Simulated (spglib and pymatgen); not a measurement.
Space group P4/mbm (No. 127); a = 7.7278 Å, b = 7.7278 Å, c = 3.7624 Å, α = 90.00°, β = 90.00°, γ = 90.00°

```csv
atom,site,symmetry,x,y,z
Gd,4h,m.2m,0.3272,0.1728,0.5000
Cd,2a,4/m..,0.0000,0.0000,0.0000
Pd,4g,m.2m,0.1286,0.3714,0.0000
```

Question: Do the factor-group analysis of the Γ-point phonons.

Answer: Point group 4/mmm, 10 atoms in the primitive cell, 30 modes. Γ = 2A1g + 2A2g + 2B1g + 2B2g + 2Eg + A1u + 3A2u + 2B1u + 6Eu. Acoustic: A2u + Eu. IR active: 2A2u + 5Eu. Raman active: 2A1g + 2B1g + 2B2g + 2Eg. Silent: 2A2g + A1u + 2B1u. (Labels as in phonopy's character tables, standard setting.)

The structure is the DFT-relaxed one (GGA, GGA+U or r2SCAN) of Materials Project entry mp-603326. (spglib and pymatgen; tolerance 0.01 Å.)
